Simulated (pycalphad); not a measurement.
Source of the numbers: pycalphad with the COST 507 light-alloy database (1999); pressure 1 atm. These are 1990s assessments: newer ones move some temperatures and phases. Phase fractions are per mole of atoms. Diffusion is slow at the low end, where real alloys seldom reach equilibrium.

Task: Give the equilibrium state of Cr-17.77Al (wt.%) at 552 °C.

Result: ALCR2, fraction 0.600, with 20.6 Al wt.%; bcc, fraction 0.400, with 13.7 Al wt.%.

Task: Give the equilibrium state of Cr-17.77Al (wt.%) at 1677 °C.

Result: bcc, fraction 0.726, with 15.5 Al wt.%; liquid, fraction 0.274, with 24.2 Al wt.%.

Database names, with the compositions (at.%) that they take in these runs: ALCR2: Cr 67 Al 33.
